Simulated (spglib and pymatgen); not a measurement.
Li6FeCl8: cubic, a = 10.3221 Å, b = 10.3221 Å, c = 10.3221 Å, α = 90.00°, β = 90.00°, γ = 90.00°.

Compute d for (230) and (-1 -1 3) and their interplanar angle.

d(230) = 2.863 Å, d(-1 -1 3) = 3.112 Å, angle between normals 114.7°; both lie in the zone [9 -6 1].

Give the spacings of the planes (1 1 -2) and (1 3 -2) and the angle between them.

d(1 1 -2) = 4.214 Å, d(1 3 -2) = 2.759 Å, angle between normals 29.2°; both lie in the zone [201].

Compute d for (213) and (2 -1 1) and their interplanar angle.

d(213) = 2.759 Å, d(2 -1 1) = 4.214 Å, angle between normals 49.1°; both lie in the zone [1 1 -1].

Coordinates from mp-28828 of the Materials Project (computed, not measured). By spglib and pymatgen, symprec 0.01 Å.
